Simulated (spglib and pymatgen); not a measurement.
Space group Cmcm (No. 63); a = 4.1661 Å, b = 14.2132 Å, c = 14.5061 Å, α = β = γ = 90.00°

| atom | site | symmetry | x | y | z |
|---|---|---|---|---|---|
| K | 4c | m2m | 0.0000 | 0.1114 | 0.2500 |
| Gd | 8f | m.. | 0.0000 | 0.3654 | 0.0644 |
| Cu | 4c | m2m | 0.0000 | 0.1600 | 0.7500 |
| Se | 4a | 2/m.. | 0.0000 | 0.0000 | 0.0000 |
| Se | 8f | m.. | 0.0000 | 0.7345 | 0.1132 |
| Se | 4c | m2m | 0.0000 | 0.4353 | 0.2500 |

List the strongest reflections for Cu Kα radiation (λ = 1.54184 Å).

Simulated powder pattern, Cu Kα, λ = 1.54184 Å (kinematic, ideal powder, no thermal factors, no anomalous dispersion; the 30 strongest lines at most, above 1 %, up to 2θ = 90°):

| 2θ (°) | d (Å) | I/Imax (%) | hkl |
|---|---|---|---|
| 12.20 | 7.253 | 23 | (002) |
| 12.46 | 7.107 | 10.0 | (020) |
| 13.88 | 6.382 | 76 | (021) |
| 22.24 | 3.998 | 42 | (023)+(110) |
| 27.61 | 3.230 | 33 | (024) |
| 28.53 | 3.129 | 30 | (130) |
| 29.20 | 3.058 | 60 | (131) |
| 31.13 | 2.873 | 100 | (132) |
| 33.36 | 2.686 | 45 | (025)+(114) |
| 34.13 | 2.627 | 20 | (133) |
| 37.19 | 2.418 | 18 | (006) |
| 38.33 | 2.348 | 35 | (115)+(150) |
| 42.49 | 2.127 | 37 | (063)+(135) |
| 42.81 | 2.112 | 72 | (153) |
| 43.44 | 2.083 | 38 | (200) |
| 43.76 | 2.069 | 17 | (116) |
| 45.37 | 1.999 | 14 | (046)+(220) |
| 49.55 | 1.840 | 9.5 | (117) |
| 51.64 | 1.770 | 9.5 | (172) |
| 52.26 | 1.751 | 11 | (224) |
| 53.07 | 1.726 | 9.3 | (082) |
| 55.66 | 1.651 | 9.3 | (118) |
| 55.85 | 1.646 | 18 | (225) |
| 57.02 | 1.615 | 11 | (048) |
| 58.49 | 1.578 | 9.5 | (206) |
| 62.39 | 1.488 | 16 | (263) |
| 70.92 | 1.329 | 12 | (282)+(159) |
| 73.64 | 1.286 | 19 | (178) |
| 74.31 | 1.276 | 11 | (248)+(0 10 5) |
| 79.30 | 1.208 | 12 | (353)+(179) |

Structure: Materials Project mp-861926, relaxed with DFT. By spglib and pymatgen, symprec 0.01 Å.
